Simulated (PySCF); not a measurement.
Gas-phase reaction: 2 Al(CH₃)₃ + 2 CH₂Cl₂ ⇌ 2 AlCl₂ + 2 C₄H₈ (cyclic) + 3 H₂

Computed with PySCF and rigid-rotor harmonic-oscillator thermochemistry at 1 bar. † marks an energy on the PBE0/def2-TZVP geometry and frequencies; other levels use their own. MP2 freezes the core. 6-31G* has spherical d functions here. Open shells (unrestricted): AlCl₂ (multiplicity 2); the rest are closed-shell singlets. B3LYP is the form with VWN-RPA correlation. MP2 isn't extrapolated to the basis-set limit.

| level | ΔH°(298 K), kJ |
|---|---|
| B3LYP/6-31G* | -120 |
| B3LYP/def2-TZVP† | (withheld) |
| HF/6-31G* | -220 |
| HF/def2-TZVP† | (withheld) |
| MP2/def2-TZVPP† | -112 |
| PBE/def2-SVP | -117 |
| PBE/def2-TZVP† | -80 |
| PBE0/def2-TZVP | -91 |
| r2SCAN/def2-TZVP† | (withheld) |
| LDA/def2-TZVP† | (withheld) |

Task: Fill in the missing entries.

Result: 
- B3LYP/def2-TZVP†, ΔH°(298 K), kJ: -83
- HF/def2-TZVP†, ΔH°(298 K), kJ: -198
- r2SCAN/def2-TZVP†, ΔH°(298 K), kJ: -97
- LDA/def2-TZVP†, ΔH°(298 K), kJ: -33
